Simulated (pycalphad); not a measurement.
All values are pycalphad results on the COST 507 light-alloy database (1999) (1 atm), not direct measurements. These are 1990s assessments: newer ones move some temperatures and phases. Diffusion is slow at the low end, where real alloys seldom reach equilibrium.

Molar enthalpy of Ti-9.38Al (at.%) in equilibrium (SER reference):

```
T (K)  H (kJ/mol)          phases
-----  ----------  --------------
2100        68.30          liquid
2050        66.06          liquid
2000        63.81          liquid
1950        46.44             bcc
1900        44.59             bcc
1800        40.99             bcc
1700        37.52             bcc
1600        34.18             bcc
1500        30.94             bcc
1400        27.79             bcc
1300        24.72             bcc
1200        17.45             hcp
1100        14.04             hcp
1000        10.72             hcp
900          7.47             hcp
800          4.32             hcp
700          1.27             hcp
600         -1.71  hcp + ALM_D019
500         -4.68  hcp + ALM_D019
```

Cooling from 2000 K to 1950 K, across the freezing range, releases 17.4 kJ/mol, or 378 J/g. The slope is 45 J/(mol K) in the liquid and 37 J/(mol K) just below the solidus, where it includes any heat of precipitation. Liquidus 1973 K, solidus 1969 K. Changes were sought between steps of 50 K, so a narrower field can be missed.

Database names, with the compositions (at.%) that they take in these runs: ALM_D019: Ti 77 Al 23.
